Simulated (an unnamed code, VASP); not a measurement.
# Cross-check of InSb between VASP and the unnamed code, part 2 of 2

One calculation is typed for both programs; each brings its own data sets and cutoff. How far apart do they land?

VASP 6.6.1 and the unnamed code.

So far: The structure; the unnamed code: relaxation of cell and atoms, PBEsol, spin-orbit coupling.

**3. VASP: relaxation of cell and atoms, PBEsol, spin-orbit coupling**

Level of this step: PBEsol, spin-orbit coupling; plane waves and PAW (Sb, In_d) (VASP).

The same cell, functional, mesh and smearing now go to VASP, with its own data sets and cutoff.

Lines of VASP's logs that name or quote its potential files are left out.

File INCAR:

```
SYSTEM = InSb
PREC = Accurate
ENCUT = 450
EDIFF = 1E-06
NELM = 100
ISMEAR = 0
SIGMA = 0.05
LREAL = .FALSE.
ALGO = Normal
GGA = PS
LNONCOLLINEAR = .TRUE.
MAGMOM = 0 0 0 0 0 0
NBANDS = 30
GGA_COMPAT = .FALSE.
LASPH = .TRUE.
LSORBIT = .TRUE.
LORBIT = 11
LWAVE = .FALSE.
LCHARG = .FALSE.
KPAR = 8
IBRION = 2
NSW = 50
ISIF = 3
EDIFFG = -0.006
```

File POSCAR:

```
InSb
1.0
    0.0000000000      3.2711723829      3.2711723829
    3.2711723829      0.0000000000      3.2711723829
    3.2711723829      3.2711723829      0.0000000000
Sb In
1 1
Direct
    0.7500000000      0.7500000000      0.7500000000
    0.0000000000      0.0000000000      0.0000000000
```

File KPOINTS:

```
Automatic mesh
0
Gamma
8 8 8
0 0 0
```

The projector-augmented-wave data sets are Sb and In_d (PBE family, release 64).

Launch:

```sh
> mpirun -np 8 vasp_ncl
```

Numbers of over 12 decimals in the logs are rounded to 6 here.

Log:

```text
[banner, memory and clock lines left out]
running    8 mpi-ranks, on    1 nodes
 distrk:  each k-point on    1 cores,    8 groups
 distr:  one band on    1 cores,    1 groups

 POSCAR found type information on POSCAR SbIn
 POSCAR found :  2 types and       2 ions
|                                                                             |
|           W    W    AA    RRRRR   N    N  II  N    N   GGGG   !!!           |
|           W    W   A  A   R    R  NN   N  II  NN   N  G    G  !!!           |
|           W    W  A    A  R    R  N N  N  II  N N  N  G       !!!           |
|           W WW W  AAAAAA  RRRRR   N  N N  II  N  N N  G  GGG   !            |
|           WW  WW  A    A  R   R   N   NN  II  N   NN  G    G                |
|           W    W  A    A  R    R  N    N  II  N    N   GGGG   !!!           |
|                                                                             |
|     For optimal performance we recommend to set                             |
|       NCORE = 2 up to number-of-cores-per-socket                            |
|     NCORE specifies how many cores store one orbital (NPAR=cpu/NCORE).      |
|     This setting can greatly improve the performance of VASP for DFT.       |
|     The default, NCORE=1 might be grossly inefficient on modern             |
|     multi-core architectures or massively parallel machines. Do your        |
|     Unfortunately you need to use the default for GW and RPA                |
|     calculations (for HF NCORE is supported but not extensively tested      |
|     yet).                                                                   |
|                                                                             |

|                                                                             |
|               ----> ADVICE to this user running VASP <----                  |
|                                                                             |
|     You enforced a specific xc type in the INCAR file but a different       |
|     [... a line on the potential file left out ...]
|     I HOPE YOU KNOW WHAT YOU ARE DOING!                                     |
|                                                                             |

 LDA part: xc-table for (Slater+PW92), standard interpolation
 POSCAR, INCAR and KPOINTS ok, starting setup
 FFT: planning ... GRIDC
 FFT: planning ... GRID_SOFT
 FFT: planning ... GRID
 WAVECAR not read
 entering main loop
       N       E                     dE             d eps       ncg     rms          rms(c)
DAV:   1     0.142086366899E+03    0.14209E+03   -0.69429E+03  2580   0.108E+03
DAV:   2     0.564733424305E+01   -0.13644E+03   -0.13133E+03  2664   0.310E+02
DAV:   3    -0.738128380214E+01   -0.13029E+02   -0.12865E+02  3164   0.110E+02
DAV:   4    -0.790607055574E+01   -0.52479E+00   -0.52402E+00  3070   0.245E+01
DAV:   5    -0.793936367483E+01   -0.33293E-01   -0.33290E-01  3916   0.546E+00    0.421E+00
DAV:   6    -0.781922127081E+01    0.12014E+00   -0.16619E-01  3704   0.727E+00    0.236E+00
DAV:   7    -0.779877123779E+01    0.20450E-01   -0.71102E-02  4036   0.249E+00    0.130E+00
DAV:   8    -0.779761258087E+01    0.11587E-02   -0.33922E-03  3124   0.454E-01    0.523E-01
DAV:   9    -0.779753300838E+01    0.79572E-04   -0.25406E-03  3584   0.678E-01    0.149E-01
DAV:  10    -0.779769662433E+01   -0.16362E-03   -0.26971E-04  3164   0.236E-01    0.491E-02
DAV:  11    -0.779777093943E+01   -0.74315E-04   -0.89852E-05  3230   0.670E-02    0.247E-02
DAV:  12    -0.779777069897E+01    0.24046E-06   -0.24568E-06  3022   0.147E-02
   1 F= -.77977707E+01 E0= -.77977156E+01  d E =-.779777E+01  mag=    -0.0000     0.0000     0.0000
 curvature:   0.00 expect dE= 0.000E+00 dE for cont linesearch  0.000E+00
 trial: gam= 0.00000 g(F)=  0.220E-47 g(S)=  0.197E-02 ort = 0.000E+00 (trialstep = 0.100E+01)
 search vector abs. value=  0.197E-02
 bond charge predicted
       N       E                     dE             d eps       ncg     rms          rms(c)
DAV:   1    -0.782186947198E+01   -0.24099E-01   -0.55981E-01  3364   0.133E+01    0.930E-01
DAV:   2    -0.780178771928E+01    0.20082E-01   -0.42590E-02  3314   0.440E+00    0.347E-01
DAV:   3    -0.779848565049E+01    0.33021E-02   -0.94748E-03  3712   0.183E+00    0.147E-01
DAV:   4    -0.779842978153E+01    0.55869E-04   -0.50161E-04  3020   0.215E-01    0.110E-01
DAV:   5    -0.779838993320E+01    0.39848E-04   -0.44713E-05  3262   0.544E-02    0.513E-02
DAV:   6    -0.779838653885E+01    0.33943E-05   -0.76155E-06  3472   0.233E-02    0.149E-02
DAV:   7    -0.779838743416E+01   -0.89531E-06   -0.22670E-06  2574   0.155E-02
   2 F= -.77983874E+01 E0= -.77983323E+01  d E =-.616735E-03  mag=    -0.0000    -0.0000     0.0000
 trial-energy change:   -0.000617  1 .order   -0.000660   -0.001969    0.000650
 step:   0.7327(harm=  0.7519)  dis= 0.00000  next Energy=    -7.798475 (dE=-0.704E-03)
 bond charge predicted
       N       E                     dE             d eps       ncg     rms          rms(c)
DAV:   1    -0.780014985559E+01   -0.17633E-02   -0.40634E-02  3370   0.365E+00    0.245E-01
DAV:   2    -0.779873748048E+01    0.14124E-02   -0.29669E-03  3308   0.114E+00    0.932E-02
DAV:   3    -0.779849149006E+01    0.24599E-03   -0.70549E-04  3712   0.502E-01    0.387E-02
DAV:   4    -0.779848555884E+01    0.59312E-05   -0.36774E-05  3022   0.593E-02    0.286E-02
DAV:   5    -0.779847996129E+01    0.55976E-05   -0.31112E-06  2878   0.145E-02    0.144E-02
DAV:   6    -0.779847861612E+01    0.13452E-05   -0.49619E-07  1858   0.832E-03    0.407E-03
DAV:   7    -0.779847798770E+01    0.62842E-06   -0.38766E-07  1614   0.568E-03
   3 F= -.77984780E+01 E0= -.77984229E+01  d E =-.707289E-03  mag=    -0.0000     0.0000     0.0000
 curvature:  -0.37 expect dE=-0.828E-08 dE for cont linesearch -0.828E-08
 trial: gam= 0.00000 g(F)=  0.534E-46 g(S)=  0.222E-07 ort =-0.661E-05 (trialstep = 0.947E+00)
 search vector abs. value=  0.223E-07
 reached required accuracy - stopping structural energy minimisation
```

OUTCAR, selected parts (step 3):

```text
ion  position               nearest neighbor table
   1  0.750  0.750  0.750-   2 2.83   2 2.83   2 2.83   2 2.83
   2  0.000  0.000  0.000-   1 2.83   1 2.83   1 2.83   1 2.83

  LATTYP: Found a face centered cubic cell.
 ALAT       =     6.5423447658

 Subroutine GETGRP returns: Found 24 space group operations
 (whereof 24 operations were pure point group operations)

The static configuration has the point symmetry T_d .

 Found     43 irreducible k-points:

   k-points           NKPTS =     43   k-points in BZ     NKDIM =     43   number of bands    NBANDS=     30

   dimension x,y,z NGX =    32 NGY =   32 NGZ =   32
   dimension x,y,z NGXF=    64 NGYF=   64 NGZF=   64

   ENCUT  =  450.0 eV  33.07 Ry    5.75 a.u.   8.00  8.00  8.00*2*pi/ulx,y,z

   NELECT =      18.0000    total number of electrons

 k-points in reciprocal lattice and weights: Automatic mesh
   0.00000000  0.00000000  0.00000000       0.002
   0.12500000  0.00000000  0.00000000       0.008
  -0.12500000  0.00000000  0.00000000       0.008
   0.25000000  0.00000000  0.00000000       0.008
  -0.25000000  0.00000000  0.00000000       0.008
   0.37500000  0.00000000  0.00000000       0.008
  -0.37500000  0.00000000  0.00000000       0.008
   0.50000000  0.00000000  0.00000000       0.008
   0.12500000  0.12500000  0.00000000       0.012
[...]
-0.37500000  0.50000000  0.12500000       0.023
  -0.25000000  0.50000000  0.25000000       0.012

 average (electrostatic) potential at core
       1 -87.2490       2 -96.2822

 E-fermi :   4.9861

 k-point     1 :       0.0000    0.0000    0.0000
  band No.  band energies     occupation
    ...
     12      -5.8644      1.00000
     13       4.2664      1.00000
     14       4.2664      1.00000
     15       4.3790      1.00000
     16       4.3790      1.00000
     17       4.9861      0.50000
     18       4.9861      0.50000
     19       4.9861      0.50000
     20       4.9861      0.50000
     21       7.4043      0.00000
    ...

 k-point     2 :       0.1250    0.0000    0.0000
  band No.  band energies     occupation
    ...
     14       2.8193      1.00000
     15       4.2977      1.00000
     16       4.2977      1.00000
     17       4.7729      1.00000
     18       4.7791      1.00000
     19       5.5932      0.00000
     20       5.5932      0.00000
     21       7.7960      0.00000
     22       7.7960      0.00000
     23       8.0524      0.00000
    ...

 k-point     3 :      -0.1250    0.0000    0.0000
  band No.  band energies     occupation
    ...
     14       2.8193      1.00000
     15       4.2977      1.00000
     16       4.2977      1.00000
     17       4.7729      1.00000
     18       4.7791      1.00000
     19       5.5932      0.00000
     20       5.5932      0.00000
     21       7.7960      0.00000
     22       7.7960      0.00000
     23       8.0524      0.00000
    ...

  Total        0.0005535      0.0005535      0.0005535     -0.0000000      0.0000000     -0.0000000
  in kB        0.0127782      0.0127782      0.0127782     -0.0000000      0.0000000     -0.0000000
  external PRESSURE =       0.0127782 kB  Pullay stress =       0.0000000 kB

  energy-cutoff  :      450.00
  volume of cell :       69.40
      direct lattice vectors                 reciprocal lattice vectors
     0.000000000  3.261636546  3.261636546    -0.153297277  0.153297277  0.153297277
     3.261636546  0.000000000  3.261636546     0.153297277 -0.153297277  0.153297277
     3.261636546  3.261636546  0.000000000     0.153297277  0.153297277 -0.153297277

 POSITION                                       TOTAL-FORCE (eV/Angst)
 -----------------------------------------------------------------------------------
      4.89245      4.89245      4.89245        -0.000000     -0.000000     -0.000000
      0.00000      0.00000      0.00000         0.000000      0.000000      0.000000
 -----------------------------------------------------------------------------------
    total drift:                                0.000000      0.000000      0.000000

  FREE ENERGIE OF THE ION-ELECTRON SYSTEM (eV)
  ---------------------------------------------------
  free  energy   TOTEN  =        -7.7984779877 eV

  energy  without entropy=       -7.7983677944  energy(sigma->0) =       -7.79842289

 reached required accuracy - stopping structural energy minimisation

 Spin-Orbit-Coupling matrix elements
 Ion:    1  E_soc:     -0.1311293
 Ion:    2  E_soc:     -0.0758284

 total charge
# of ion       s       p       d       tot
------------------------------------------
    1        1.140   1.320   0.019   2.479
    2        0.872   0.700   9.864  11.436
--------------------------------------------------
tot          2.013   2.019   9.883  13.915

 magnetization (x)
# of ion       s       p       d       tot
------------------------------------------
    1        0.000   0.000   0.000   0.000
    2       -0.000   0.000  -0.000   0.000
--------------------------------------------------
tot         -0.000   0.000  -0.000   0.000

 magnetization (y)
# of ion       s       p       d       tot
------------------------------------------
    1        0.000   0.000   0.000   0.000
    2       -0.000   0.000   0.000  -0.000
--------------------------------------------------
tot         -0.000   0.000   0.000  -0.000

 magnetization (z)
# of ion       s       p       d       tot
------------------------------------------
    1        0.000   0.000   0.000   0.000
    2       -0.000   0.000  -0.000   0.000
--------------------------------------------------
tot         -0.000   0.000   0.000   0.000

[... 3 further parts left out ...]
```

**4. Comparison**

Known differences besides the PAW data sets themselves: spin-orbit coupling enters by fully relativistic files in the unnamed code and inside the spheres in VASP; both relaxations stop at a tolerance, which leaves soft axes loose, and VASP keeps its plane-wave basis; the data sets hold 28 valence electrons in the unnamed code (fully relativistic PAW (standard-fr) files) and 18 in VASP; the cutoff is 420 eV in the unnamed code and 450 eV in VASP; the unnamed code makes its cores anew for this functional, VASP keeps those of its PBE data sets; the unnamed code adds a Pulay correction to the stress that steers its cell, VASP none. Total energies have different zeros and are not compared.

Both answers:

| quantity | unnamed code | VASP | difference |
| --- | --- | --- | --- |
| volume (Å³) | 69.27 | 69.40 | -0.18 % |
| edge a after relaxation, in the typed setting (Å) | 4.610 | 4.613 | -0.06 % |

The walks stopped with 0.00 GPa left in the unnamed code and 0.00 GPa in VASP; each walk ends within a tolerance, so the volume difference is uncertain by about these residues over the bulk modulus, most in soft cells.

**5. Summary of results**

```yaml
difference_in_volume_relaxation_of_cell_and_atoms_pbesol_spin_orbit_coupling: -0.18 %
```

**Reading.** The difference in volume is -0.18 % (relaxation of cell and atoms, PBEsol, spin-orbit coupling), within the 1.2 % picked in this series as the mark of a large difference, as far as the stopping tolerances let one tell. How closely two codes agree says nothing of how well the functional describes the real material.

[Lines on the potential files, build, host, timing and source positions are cut from VASP's logs without a mark.]

[Logs are printed without paths, hosts, clocks, repeated set-up lines and the standing remarks that a program may print on its own settings, such as how far it seeks lower states.]

[Hosts, paths, dates, database ids (printed as entryN), source tags and the programs' standing remarks are cut or masked in the printed files.]
